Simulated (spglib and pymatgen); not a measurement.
**Ho4Ga12Ni structure problem**

Here is the system:

```yaml
crystal:
  lattice:
    - [-4.23611, 4.23611, 4.23611]
    - [4.23611, -4.23611, 4.23611]
    - [4.23611, 4.23611, -4.23611]
  atoms:
    - { symbol: Ho, position: [0.00000, 0.00000, 0.50000] }
    - { symbol: Ho, position: [0.00000, 0.50000, 0.00000] }
    - { symbol: Ho, position: [0.50000, 0.50000, 0.50000] }
    - { symbol: Ho, position: [0.50000, 0.00000, 0.00000] }
    - { symbol: Ga, position: [0.75000, 0.25000, 0.50000] }
    - { symbol: Ga, position: [0.25000, 0.75000, 0.50000] }
    - { symbol: Ga, position: [0.50000, 0.75000, 0.25000] }
    - { symbol: Ga, position: [0.50000, 0.25000, 0.75000] }
    - { symbol: Ga, position: [0.25000, 0.50000, 0.75000] }
    - { symbol: Ga, position: [0.75000, 0.50000, 0.25000] }
    - { symbol: Ga, position: [0.71233, 0.71233, 0.00000] }
    - { symbol: Ga, position: [0.28767, 0.28767, 0.00000] }
    - { symbol: Ga, position: [0.00000, 0.71233, 0.71233] }
    - { symbol: Ga, position: [0.00000, 0.28767, 0.28767] }
    - { symbol: Ga, position: [0.71233, 0.00000, 0.71233] }
    - { symbol: Ga, position: [0.28767, 0.00000, 0.28767] }
    - { symbol: Ni, position: [0.00000, 0.00000, 0.00000] }
```

Task: What is the symmetry of this crystal? Give space group, standard cell and sites.

Result: Cubic, point group m-3m, Pearson symbol cI34; the primitive cell holds 17 atoms. Sites, in one of the equivalent choices of origin:

Space group Im-3m (No. 229); a = 8.4722 Å, b = 8.4722 Å, c = 8.4722 Å, α = 90.00°, β = 90.00°, γ = 90.00°

```json
[
 {"atom": "Ho", "site": "8c", "symmetry": ".-3m", "x": "0.2500", "y": "0.2500", "z": "0.2500"},
 {"atom": "Ga", "site": "12d", "symmetry": "-4m.2", "x": "0.0000", "y": "0.2500", "z": "0.5000"},
 {"atom": "Ga", "site": "12e", "symmetry": "4m.m", "x": "0.0000", "y": "0.0000", "z": "0.2877"},
 {"atom": "Ni", "site": "2a", "symmetry": "m-3m", "x": "0.0000", "y": "0.0000", "z": "0.0000"}
]
```

The structure is the DFT-relaxed one (GGA, GGA+U or r2SCAN) of Materials Project entry mp-1106064. Worked out with spglib and pymatgen to 0.01 Å.
